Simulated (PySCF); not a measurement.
Job for PySCF: R-MP2/6-31G* on CH2BNO2 (SMILES O=C=NBO), a point of a torsion scan.

```python
from pyscf import gto, scf, dft, mp
from pyscf.data.elements import chemcore

mol = gto.M(
    atom='''
    O     2.72902897    0.32891460   -0.70963531
    C     1.67683494    0.01742677   -0.34811051
    N     0.64932153   -0.41777105    0.06173462
    B    -0.73530871   -0.40776370    0.35602896
    O    -1.43404954    0.68389414    0.03249913
    H    -1.18280397   -1.36657921    0.86884458
    H    -2.36877589    0.68448183    0.23382994
    ''',
    basis='6-31g*',
    cart=True,
    charge=0, spin=0, verbose=3, max_memory=1800)
mf = scf.RHF(mol)
mf.conv_tol = 1e-8
mf.max_cycle = 100
mf.kernel()
if not mf.converged:
    mf = mf.newton().run(mf.mo_coeff, mf.mo_occ)
pt = mp.MP2(mf, frozen=chemcore(mol)).run()
```

It printed:

```
converged SCF energy = -267.988853531224
E(RMP2) = -268.691523076029  E_corr = -0.702669544804945
E(SCS-RMP2) = -268.665372875903  E_corr = -0.676519344678727
```

The run converged.

Cost: roughly 2.0 core-seconds.
